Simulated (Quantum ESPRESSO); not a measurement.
```yaml
crystal:
  lattice:
    - [0.00000, 5.73252, 5.56225]
    - [5.73252, 0.00000, 5.56225]
    - [5.73252, 5.73252, 0.00000]
  atoms:
    - { symbol: K, position: [0.75000, 0.75000, 0.75000] }
    - { symbol: K, position: [0.25000, 0.25000, 0.25000] }
    - { symbol: Na, position: [0.50000, 0.50000, 0.50000] }
    - { symbol: Y, position: [0.00000, 0.00000, 0.00000] }
    - { symbol: Br, position: [0.75649, 0.24351, 0.24351] }
    - { symbol: Br, position: [0.24351, 0.75649, 0.75649] }
    - { symbol: Br, position: [0.24351, 0.75649, 0.24351] }
    - { symbol: Br, position: [0.75649, 0.24351, 0.75649] }
    - { symbol: Br, position: [0.24758, 0.24758, 0.75242] }
    - { symbol: Br, position: [0.75242, 0.75242, 0.24758] }
```
The cell was made here from a computed Materials Project entry: strained by -2 % along the cube axis and by +1 % across it, atoms relaxed (PBE without dispersion, pw.x of a modified build of Quantum ESPRESSO, symmetry kept). The parent is K2NaYBr6 in Fm-3m; whether this form has been observed was not checked. Stability against distortions was not tested. The run has no spin polarisation.

A lattice sum over point charges, one formal value an element (K +1, Na +1, Y +3, Br -1), with no Sternheimer factor, costs far less than a self-consistent run. Taken along the main axis of each site's self-consistent tensor, it gives:

```
site                    V along that axis, point charges (a.u.)
----------------------  ---------------------------------------
Na (atom 3)                                              -0.003
Y (atom 4)                                               -0.001
Br1 (atoms 5, 6, 7, 8)                                    0.035
Br2 (atoms 9, 10)                                         0.039
```

### Question
How do the values of the PAW reconstruction of the field gradient on a scalar-relativistic PBE ground state (Quantum ESPRESSO, JTH datasets) compare?

### Answer
| site | Vzz, PAW (a.u.) | PAW over point charges |
|---|---|---|
| Na | -0.040 | 12 |
| Y | -0.128 | – |
| Br1 | 0.883 | 25 |
| Br2 | 0.841 | 21 |
  Cores are frozen. Against all-electron runs on small test molecules, this scheme's |Vzz| missed by −5 % on Br. Na, Y had no test against all-electron runs.
